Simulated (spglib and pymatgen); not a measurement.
Total pair distribution g(r) of the ideal crystal, all pairs weighted alike, broadened by a Gaussian of σ = 0.08 Å:

```
r (Å) | g(r)
      2.1 |  0.00
      2.2 |  0.05
      2.3 | ##### 0.76
      2.4 | ################# 2.37
      2.5 | ########### 1.55
      2.6 | ### 0.44
      2.7 | ############# 1.85
      2.8 | ############################ 3.91
      2.9 | ############################## 4.26
      3.0 | ################## 2.59
      3.1 | ### 0.43
      3.2 |  0.02
      3.3 |  0.00
      3.4 |  0.01
      3.5 | # 0.13
      3.6 | ## 0.28
      3.7 | # 0.15
      3.8 | ### 0.49
      3.9 | ############### 2.08
      4.0 | ############## 2.06
      4.1 | ### 0.47
      4.2 |  0.05
      4.3 | # 0.14
      4.4 | ## 0.31
      4.5 | ####### 1.01
      4.6 | ############# 1.89
      4.7 | ######## 1.16
      4.8 | ########### 1.50
      4.9 | #################### 2.89
      5.0 | ########### 1.50
      5.1 | #### 0.50
      5.2 | ##### 0.70
      5.3 | ######## 1.13
      5.4 | ########## 1.47
      5.5 | ####### 1.05
      5.6 | ###### 0.80
      5.7 | ## 0.24
      5.8 | ## 0.26
      5.9 | ### 0.46
      6.0 | #### 0.56
```

Problem. Which structure gives this pair distribution?
A) K4HgP2, R-3m, hexagonal axes (No. 166), a = b = 5.6702 Å, c = 27.0757 Å, α = β = 90.00°, γ = 120.00°
B) HgPPt5, P4/mmm (No. 123), a = b = 3.9390 Å, c = 7.2098 Å, α = β = γ = 90.00°
C) DyPPt, P-6m2 (No. 187), a = b = 4.1072 Å, c = 3.8795 Å, α = β = 90.00°, γ = 120.00°
D) TmPPt, P-6m2 (No. 187), a = b = 4.0848 Å, c = 3.8094 Å, α = β = 90.00°, γ = 120.00°

Solution. B, HgPPt5, P4/mmm (No. 123), a = b = 3.9390 Å, c = 7.2098 Å, α = β = γ = 90.00°

Other candidates: DyPPt, DFT-relaxed, Materials Project mp-16326; TmPPt, DFT-relaxed, Materials Project mp-7169; K4HgP2, DFT-relaxed, Materials Project mp-8753.

Coordinates from mp-1025386 of the Materials Project (computed, not measured). Worked out with spglib and pymatgen to 0.01 Å.
